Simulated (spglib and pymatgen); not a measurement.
Space group P-3m1 (No. 164); a = b = 5.884 Å, c = 12.284 Å, α = β = 90.00°, γ = 120.00°

| atom | site | symmetry | x | y | z |
|---|---|---|---|---|---|
| Ba | 2d | 3m. | 0.6667 | 0.3333 | 0.0671 |
| Ba | 2d | 3m. | 0.3333 | 0.6667 | 0.2592 |
| Ba | 1b | -3m. | 0.0000 | 0.0000 | 0.5000 |
| V | 1a | -3m. | 0.0000 | 0.0000 | 0.0000 |
| V | 2d | 3m. | 0.6667 | 0.3333 | 0.3701 |
| V | 2c | 3m. | 0.0000 | 0.0000 | 0.2141 |
| O | 6i | .m. | 0.1526 | 0.3052 | 0.1033 |
| O | 6i | .m. | 0.3404 | 0.1702 | 0.3181 |
| O | 2d | 3m. | 0.3333 | 0.6667 | 0.4898 |

All O atoms are moved by 0.15 Å along [001], the rest is kept.

**Question.** What space group results, and how do the sites split?

**Answer.** Trigonal, point group 3m (order 6, from 12), Pearson symbol hP24. Sites in one of the equivalent settings:

Space group P3m1 (No. 156); a = b = 5.8842 Å, c = 12.2844 Å, α = β = 90.00°, γ = 120.00°

```json
[
 {"atom": "Ba", "site": "1c", "symmetry": "3m.", "x": "0.6667", "y": "0.3333", "z": "0.0671"},
 {"atom": "Ba", "site": "1b", "symmetry": "3m.", "x": "0.3333", "y": "0.6667", "z": "0.9329"},
 {"atom": "Ba", "site": "1c", "symmetry": "3m.", "x": "0.6667", "y": "0.3333", "z": "0.7408"},
 {"atom": "Ba", "site": "1b", "symmetry": "3m.", "x": "0.3333", "y": "0.6667", "z": "0.2592"},
 {"atom": "Ba", "site": "1a", "symmetry": "3m.", "x": "0.0000", "y": "0.0000", "z": "0.5000"},
 {"atom": "V", "site": "1a", "symmetry": "3m.", "x": "0.0000", "y": "0.0000", "z": "0.0000"},
 {"atom": "V", "site": "1c", "symmetry": "3m.", "x": "0.6667", "y": "0.3333", "z": "0.3701"},
 {"atom": "V", "site": "1b", "symmetry": "3m.", "x": "0.3333", "y": "0.6667", "z": "0.6299"},
 {"atom": "V", "site": "1a", "symmetry": "3m.", "x": "0.0000", "y": "0.0000", "z": "0.7859"},
 {"atom": "V", "site": "1a", "symmetry": "3m.", "x": "0.0000", "y": "0.0000", "z": "0.2141"},
 {"atom": "O", "site": "3d", "symmetry": ".m.", "x": "0.3052", "y": "0.1526", "z": "0.9089"},
 {"atom": "O", "site": "3d", "symmetry": ".m.", "x": "0.1526", "y": "0.3052", "z": "0.1155"},
 {"atom": "O", "site": "3d", "symmetry": ".m.", "x": "0.3404", "y": "0.1702", "z": "0.3303"},
 {"atom": "O", "site": "3d", "symmetry": ".m.", "x": "0.1702", "y": "0.3404", "z": "0.6941"},
 {"atom": "O", "site": "1b", "symmetry": "3m.", "x": "0.3333", "y": "0.6667", "z": "0.5020"},
 {"atom": "O", "site": "1c", "symmetry": "3m.", "x": "0.6667", "y": "0.3333", "z": "0.5224"}
]
```

Coordinates from mp-19088 of the Materials Project (computed, not measured). (spglib and pymatgen; tolerance 0.01 Å.)
